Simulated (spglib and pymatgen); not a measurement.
```cif
data_H4O20Pr4S4
_chemical_formula_sum 'Pr4 H4 S4 O20'
_space_group_name_H-M_alt 'P21/c'
_space_group_IT_number 14
_space_group_name_Hall '-P 2ybc'
_cell_length_a 4.55819
_cell_length_b 12.63205
_cell_length_c 7.17018
_cell_angle_alpha 90.000
_cell_angle_beta 111.428
_cell_angle_gamma 90.000
loop_
_space_group_symop_operation_xyz
  'x, y, z'
  '-x, -y, -z'
  '-x, y+1/2, -z+1/2'
  'x, -y+1/2, z+1/2'
loop_
_atom_site_label
_atom_site_type_symbol
_atom_site_symmetry_multiplicity
_atom_site_Wyckoff_symbol
_atom_site_fract_x
_atom_site_fract_y
_atom_site_fract_z
_atom_site_occupancy
Pr1 Pr 4 e 0.66110 0.06550 0.30170 1
H1 H 4 e 0.30630 0.34780 0.03720 1
S1 S 4 e 0.09510 0.85490 0.11220 1
O1 O 4 e 0.19520 0.16520 0.06040 1
O2 O 4 e 0.30250 0.93050 0.05040 1
O3 O 4 e 0.27090 0.75550 0.18250 1
O4 O 4 e 0.02940 0.90530 0.28080 1
O5 O 4 e 0.26630 0.08500 0.46270 1
```

Problem. List the strongest reflections for Cu Kα radiation (λ = 1.54184 Å).

Solution. Simulated powder pattern, Cu Kα, λ = 1.54184 Å (kinematic, ideal powder, no thermal factors, no anomalous dispersion; the 30 strongest lines at most, above 1 %, up to 2θ = 90°):

```json
[
 {"2θ (°)": "14.02", "d (Å)": "6.316", "I/Imax (%)": "100", "hkl": "(020)"},
 {"2θ (°)": "19.35", "d (Å)": "4.588", "I/Imax (%)": "50", "hkl": "(021)"},
 {"2θ (°)": "21.48", "d (Å)": "4.136", "I/Imax (%)": "24", "hkl": "(-1 1 1)"},
 {"2θ (°)": "22.10", "d (Å)": "4.022", "I/Imax (%)": "41", "hkl": "(110)"},
 {"2θ (°)": "24.75", "d (Å)": "3.598", "I/Imax (%)": "47", "hkl": "(-1 2 1)"},
 {"2θ (°)": "25.00", "d (Å)": "3.561", "I/Imax (%)": "17", "hkl": "(031)"},
 {"2θ (°)": "25.29", "d (Å)": "3.522", "I/Imax (%)": "22", "hkl": "(120)"},
 {"2θ (°)": "26.71", "d (Å)": "3.337", "I/Imax (%)": "24", "hkl": "(002)"},
 {"2θ (°)": "27.30", "d (Å)": "3.266", "I/Imax (%)": "77", "hkl": "(-1 0 2)"},
 {"2θ (°)": "27.65", "d (Å)": "3.227", "I/Imax (%)": "25", "hkl": "(012)"},
 {"2θ (°)": "28.22", "d (Å)": "3.162", "I/Imax (%)": "17", "hkl": "(-1 1 2)"},
 {"2θ (°)": "29.43", "d (Å)": "3.035", "I/Imax (%)": "26", "hkl": "(-1 3 1)"},
 {"2θ (°)": "29.64", "d (Å)": "3.014", "I/Imax (%)": "60", "hkl": "(111)"},
 {"2θ (°)": "29.90", "d (Å)": "2.989", "I/Imax (%)": "49", "hkl": "(130)"},
 {"2θ (°)": "30.29", "d (Å)": "2.951", "I/Imax (%)": "17", "hkl": "(022)"},
 {"2θ (°)": "31.34", "d (Å)": "2.855", "I/Imax (%)": "64", "hkl": "(041)"},
 {"2θ (°)": "32.13", "d (Å)": "2.786", "I/Imax (%)": "25", "hkl": "(121)"},
 {"2θ (°)": "34.29", "d (Å)": "2.615", "I/Imax (%)": "26", "hkl": "(032)"},
 {"2θ (°)": "35.04", "d (Å)": "2.561", "I/Imax (%)": "19", "hkl": "(-1 4 1)"},
 {"2θ (°)": "40.26", "d (Å)": "2.240", "I/Imax (%)": "41", "hkl": "(-2 1 1)"},
 {"2θ (°)": "40.88", "d (Å)": "2.207", "I/Imax (%)": "21", "hkl": "(-1 2 3)"},
 {"2θ (°)": "41.20", "d (Å)": "2.191", "I/Imax (%)": "20", "hkl": "(013)"},
 {"2θ (°)": "41.60", "d (Å)": "2.171", "I/Imax (%)": "28", "hkl": "(150)"},
 {"2θ (°)": "45.66", "d (Å)": "1.987", "I/Imax (%)": "22", "hkl": "(132)"},
 {"2θ (°)": "46.78", "d (Å)": "1.942", "I/Imax (%)": "20", "hkl": "(-2 3 2)"},
 {"2θ (°)": "48.19", "d (Å)": "1.888", "I/Imax (%)": "42", "hkl": "(-1 4 3)"},
 {"2θ (°)": "53.53", "d (Å)": "1.712", "I/Imax (%)": "20", "hkl": "(113)"},
 {"2θ (°)": "54.57", "d (Å)": "1.682", "I/Imax (%)": "19", "hkl": "(152)"},
 {"2θ (°)": "55.55", "d (Å)": "1.654", "I/Imax (%)": "21", "hkl": "(-2 5 2)+(014)"},
 {"2θ (°)": "56.65", "d (Å)": "1.625", "I/Imax (%)": "15", "hkl": "(250)"}
]
```

The structure is the DFT-relaxed one (GGA, GGA+U or r2SCAN) of Materials Project entry mp-1203810. (spglib and pymatgen; tolerance 0.01 Å.)
